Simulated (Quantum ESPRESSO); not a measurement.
A self-consistent single point of PtAl₂ (I4mm, 3 atoms in the cell) with Quantum ESPRESSO.

Method of the run: PBE, PSlibrary PAW (PBE) pseudopotentials (plane waves; Quantum ESPRESSO).

```
CELL_PARAMETERS angstrom
      2.09577    -2.09577     2.96387
      2.09577     2.09577     2.96387
     -2.09577    -2.09577     2.96387
ATOMIC_POSITIONS crystal
  Al 0.50000 0.75000 0.25000
  Al 0.50000 0.25000 0.75000
  Pt 0.01687 0.99157 0.99157
```

Reference input (self-consistent single point, DFT, PBE, plane waves, PSlibrary PAW (PBE) pseudopotentials): ecutwfc = 45 Ry; ecutrho = 450 Ry; occupations = smearing; smearing = gaussian; degauss = 0.0073499 Ry; potentials = {Al: Al.pbe-n-kjpaw_psl.1.0.0.UPF, Pt: Pt.pbe-n-kjpaw_psl.1.0.0.UPF}; K_POINTS = automatic 5 5 5 0 0 0; conv_thr = 1e-10 Ry. This run's input differs from it in these lines:

```diff
@@ -16,5 +16,3 @@
    ecutrho = 450,
-   occupations = 'smearing',
-   smearing = 'gaussian',
-   degauss = 0.0073499,
+   occupations = 'tetrahedra_opt',
 /
@@ -31,3 +29,3 @@
 K_POINTS automatic
-5 5 5  0 0 0
+9 9 9  0 0 0
```

The program printed (abridged):

```
     Self-consistent Calculation

     iteration #  1     ecut=    45.00 Ry     beta= 0.70

     Threshold (ethr) on eigenvalues was too large:
     Diagonalizing with lowered threshold

     total energy              =    -826.44362796 Ry
     estimated scf accuracy    <       0.12938069 Ry

     iteration #  2     ecut=    45.00 Ry     beta= 0.70

     total energy              =    -826.46448440 Ry
     estimated scf accuracy    <       0.18067364 Ry

     iteration #  3     ecut=    45.00 Ry     beta= 0.70

     total energy              =    -826.49646701 Ry
     estimated scf accuracy    <       0.00177845 Ry

   [... 8 blocks of this kind left out ...]

     iteration # 12     ecut=    45.00 Ry     beta= 0.70

     total energy              =    -826.49818234 Ry
     estimated scf accuracy    <          1.7E-10 Ry

     iteration # 13     ecut=    45.00 Ry     beta= 0.70
     End of self-consistent calculation

     Number of k-points >= 100: set verbosity='high' to print the bands.

     the Fermi energy is     9.6103 ev

!    total energy              =    -826.49818234 Ry
     estimated scf accuracy    <          2.0E-11 Ry

     convergence has been achieved in  13 iterations

     Forces acting on atoms (cartesian axes, Ry/au):

     atom    1 type  1   force =     0.00584035   -0.00584035    0.00000000
     atom    2 type  1   force =     0.00584035   -0.00584035    0.00000000
     atom    3 type  2   force =    -0.01168070    0.01168070    0.00000000

     Total force =     0.020232     Total SCF correction =     0.000001

          total   stress  (Ry/bohr**3)                   (kbar)     P=       13.09
   0.00008780   0.00001012   0.00000000           12.92        1.49        0.00
   0.00001012   0.00008780  -0.00000000            1.49       12.92       -0.00
   0.00000000  -0.00000000   0.00009137            0.00       -0.00       13.44

   JOB DONE.
```

The run converged in 13 iterations. Against the reference run the free energy drops by 11.1 meV/atom, the pressure goes from 1.57 to 1.31 GPa and the largest force goes from 0.406 to 0.425 eV/Å. The full log also holds: “c_bands:  2 eigenvalues not converged”.

The starting cell has typed, rounded lattice constants, without a prior relaxation at this level. Its lattice was rescaled by up to half a per cent. One atom was moved a little off its site on purpose. Spin-orbit coupling is off. Spin polarisation is off.

Cost on one core of a shared machine: roughly 80 s.
